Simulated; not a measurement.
Input and output of a self-consistent single point for the (100) slab of La (cut from a parent of space group no. 194; 12 atoms in the cell) (unnamed code).

Method: LDA (PW92), PAW files at level accurate made with PBE (plane waves; the unnamed code).

```
La
1.0
    3.83427     0.00000     0.00000
    0.00000    12.16167     0.00000
    0.00000     0.00000    24.76720
La
12
Cartesian
  2.23666   0.00000  10.19180
  2.23666   6.08084  10.19180
  2.23666   3.04042   8.00000
  0.31952   9.12125   9.09590
  0.31952   0.00000  13.47950
  0.31952   6.08084  13.47950
  0.31952   3.04042  11.28770
  2.23666   9.12125  12.38360
  2.23666   0.00000  16.76720
  2.23666   6.08084  16.76720
  2.23666   3.04042  14.57540
  0.31952   9.12125  15.67130
```

Reference input (self-consistent single point, DFT, LDA (PW92), plane waves, PAW files made with PBE): kpoints.mp_grid.grid = 7 3 1; hamiltonian.xc = lda; hamiltonian.pseudopotentials = {kind: paw} (the program's default PAW files); scf.occupations.method = gaussian; scf.occupations.width = 0.136 eV. This run's input differs from it in these lines:

Input for the unnamed code:
```diff
@@ -23,3 +23,3 @@
   xc: lda
-  pseudopotentials: { paw: { folder: ./paw }, kind: paw }
+  pseudopotentials: { kind: paw, level: accurate }
 scf:
```

Log, with long lists cut:

```
SCF iter   1: F=—  HF=-73201.122233 eV  |F-HF|=—  |Δ(HF+E_count)|=         —  Δρ=1.97e-2  dr2=1.26e2  ethr=3.10e-3  ⟨swp⟩=6.4  Hψ=3830  notcnv=0
all-band conjugate gradients solve this SCF's bands
preconditioner: auto → LDOS
SCF iter   2: F=—  HF=-73197.418537 eV  |F-HF|=—  |Δ(HF+E_count)|=    3.70e0  Δρ=2.56e-2  dr2=1.80e2  ethr=3.10e-3  ⟨swp⟩=16.0  Hψ=6023  notcnv=0  defer=51
   [... lines left out ...]
iter 15 met the thresholds in force, and the SCF goes on: an eigenvalue changes by 67.27 meV, over its tolerance of 10.00 meV (output.eigenvalues, Limitations)
SCF iter  15: F=-73190.810490 eV  HF=-73190.810490 eV  |F-HF|=5.82e-10  |Δ(HF+E_count)|=  7.57e-10  Δρ=1.27e-7  dr2=7.70e-10  ethr=8.49e-12  ⟨swp⟩=4.5  Hψ=2189  notcnv=0
SCF iter  16: F=-73190.810490 eV  HF=-73190.810490 eV  |F-HF|=1.75e-10  |Δ(HF+E_count)|=  4.37e-11  Δρ=6.57e-8  dr2=2.49e-10  ethr=1.00e-12  ⟨swp⟩=2.5  Hψ=1778  notcnv=0
SCF 1 converged in 16 iterations: F = -73190.810490 eV  dr2 = 2.49e-10
an eigenvalue changed by more than its tolerance at an iteration that met the thresholds in force, so the SCF went on 2 times: the last check was not made
the last check of whether an eigenvalue changes by more than its tolerance under the output density was not made (no_room)
Free energy (F): -73190.810490 eV
Internal energy: -73190.561921 eV  (E = F + TS)
E sigma→0 (E₀):  -73190.686205 eV
Entropy (-TS):   -0.248569 eV (-20.714 meV/atom)
Fermi energy:    2.422394 eV
--- Forces (eV/Å), atoms counted from 1 ---
  atom   1  La     0.00000000     0.05404877     0.32540706
  atom   2  La     0.00000000    -0.05404877     0.32540706
  atom   3  La     0.00000000     0.00000000     0.73257898
  atom   4  La     0.00000000     0.00000000     0.44916226
   [... lines left out ...]
  atom  12  La     0.00000000    -0.00000000    -0.17915768
--- Stress (GPa, compression-positive) ---
       -2.452259       0.000000      -0.000000
        0.000000      -2.057215      -0.000000
       -0.000000      -0.000000      -1.784657
  P = ⅓ Tr σ = -2.0980 GPa (-20.980 kbar)
  The stress holds the Pulay correction. Without it, at fixed plane waves, as pw.x and ABINIT print it: P = -2.0982 GPa
```

The run converged in 16 iterations. Against the reference run the largest force moves little (0.748 to 0.747 eV/Å). The full log also holds: “WARN basis.ecutwfc = 640 eV, the default”.

The starting cell comes from a database of computed structures (which also holds hypothetical and non-ambient phases and stackings), without a prior relaxation at this level. The slab is cut from that crystal, and its faces are unrelaxed. Its lattice was rescaled in the plane by a random factor within 2.5 % of one. The two faces of this cut differ, and no dipole correction was used.

Cost on one core of a shared machine: roughly 5 min.
